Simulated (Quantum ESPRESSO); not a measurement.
# How field gradients follow strain in K$_{3}$AsF$_{6}$ (Fm-3m)

```xyz
10
Lattice="0.0000 4.5839 4.5839 4.5839 0.0000 4.5839 4.5839 4.5839 0.0000" Properties=species:S:1:pos:R:3 pbc="T T T"
K      2.2919     2.2919     2.2919
K      6.8758     6.8758     6.8758
K      4.5839     4.5839     4.5839
As     0.0000     0.0000     0.0000
F      4.5839     4.5839     2.0658
F      4.5839     4.5839     7.1020
F      2.0658     4.5839     4.5839
F      7.1020     4.5839     4.5839
F      4.5839     2.0658     4.5839
F      4.5839     7.1020     4.5839
```
The cell was made here from a computed Materials Project entry: atoms relaxed in the unchanged cell (PBE without dispersion, pw.x of a modified build of Quantum ESPRESSO, symmetry kept). The parent is K3AsF6 in Fm-3m; whether this form has been observed was not checked. Stability against distortions was not tested.

The last row's change in full: strained by +2 % along the cube axis and by -1 % across it, atoms relaxed (PBE, pw.x of Quantum ESPRESSO); the other rows go along the same path.

Method: field gradients by a PBE PAW density (pw.x of Quantum ESPRESSO, JTH datasets) with the all-electron reconstruction of Petrilli and co-workers, 22.5 Ha, k-mesh 4×4×4 through Γ. Values are those of the named site's first atom. Cores are frozen. Against all-electron runs on small test molecules, this scheme's |Vzz| missed by +10 % on K, −8 % on As, −6 to +4 % (−29 % in KF) on F.

Unchanged cell: Vzz K2 (a.u.) = 0.000, Vzz As (a.u.) = 0.000, Vzz F1 (a.u.) = 0.667, Vzz F2 (a.u.) = 0.667.

### Question
How do these values move along the path (axial strain (%): -2, +2)?

### Answer
| axial strain (%) | Vzz K2 (a.u.) | Vzz As (a.u.) | Vzz F1 (a.u.) | Vzz F2 (a.u.) |
|---|---|---|---|---|
| -2 | -0.125 | -0.145 | 0.647 | 0.674 |
| 0 | 0.000 | 0.000 | 0.667 | 0.667 |
| +2 | 0.118 | 0.136 | 0.680 | 0.657 |

As single numbers, gradients under 0.02 a.u. lie near what cutoff and mesh leave (some 0.003 a.u. in our sweeps); these rows share cutoff and mesh counts, so their differences are steadier.
